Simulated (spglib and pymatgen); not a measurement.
## V$_{3}$Co structure problem

An unreduced description of a crystal follows.

```cif
data_Co2V6
_chemical_formula_sum 'Co2 V6'
_space_group_name_H-M_alt 'P 1'
_space_group_IT_number 1
_cell_length_a 8.00298
_cell_length_b 6.53440
_cell_length_c 4.62052
_cell_angle_alpha 45.000
_cell_angle_beta 125.264
_cell_angle_gamma 144.736
loop_
_space_group_symop_operation_xyz
  'x, y, z'
loop_
_atom_site_label
_atom_site_type_symbol
_atom_site_fract_x
_atom_site_fract_y
_atom_site_fract_z
_atom_site_occupancy
Co1 Co 0.52983 0.64155 0.51699 1
Co2 Co 0.02983 0.64155 0.51699 1
V1 V 0.27983 0.89155 0.01699 1
V2 V 0.52983 0.89155 0.76699 1
V3 V 0.02983 0.14155 0.26699 1
V4 V 0.02983 0.14155 0.76699 1
V5 V 0.77983 0.39155 0.01699 1
V6 V 0.52983 0.39155 0.26699 1
```

What is the symmetry of this crystal? Give space group, standard cell and sites.

Cubic, point group m-3m, Pearson symbol cP8, A15 (Cr3Si type) structure; the primitive cell holds 8 atoms. Sites, in one of the equivalent choices of origin:

Space group Pm-3n (No. 223); a = b = c = 4.621 Å, α = β = γ = 90.00°

```
atom  site  symmetry       x       y       z
----  ----  --------  ------  ------  ------
V       6c     -4m.2  0.0000  0.5000  0.2500
Co      2a      m-3.  0.0000  0.0000  0.0000
```

The structure is the DFT-relaxed one (GGA, GGA+U or r2SCAN) of Materials Project entry mp-1585. Analysis: spglib and pymatgen, 0.01 Å.
